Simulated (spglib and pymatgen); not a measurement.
This cell was written in a non-standard basis with a shifted origin.

```
PrGa3Pt
1.0
   -2.98148   -11.12833    -0.69727
   -0.22607     4.88579    -7.03314
   -0.45961    -7.17088    -4.66416
Ga Pr Pt
6 2 2
Direct
  0.96931   0.06164   0.35034
  0.73715   0.37860   0.39946
  0.50499   0.44556   0.19858
  0.96931   0.56164   0.85034
  0.50499   0.94556   0.69858
  0.73715   0.87860   0.89946
  0.73715   0.75360   0.27446
  0.73715   0.25360   0.77446
  0.73715   0.62860   0.64946
  0.73715   0.12860   0.14946
```

Task: Reduce this cell to its standard setting and name the space group.

Result: Tetragonal, point group -42m, Pearson symbol tI10; the primitive cell holds 5 atoms. Sites, in one of the equivalent choices of origin:

Space group I-4m2 (No. 119); a = b = 4.2208 Å, c = 10.7424 Å, α = β = γ = 90.00°

| atom | site | symmetry | x | y | z |
|---|---|---|---|---|---|
| Pr | 2a | -4m2 | 0.0000 | 0.0000 | 0.0000 |
| Ga | 4e | 2mm. | 0.0000 | 0.0000 | 0.3839 |
| Ga | 2c | -4m2 | 0.0000 | 0.5000 | 0.2500 |
| Pt | 2d | -4m2 | 0.5000 | 0.0000 | 0.2500 |

Structure: Materials Project mp-1219973, relaxed with DFT. Analysis: spglib and pymatgen, 0.01 Å.
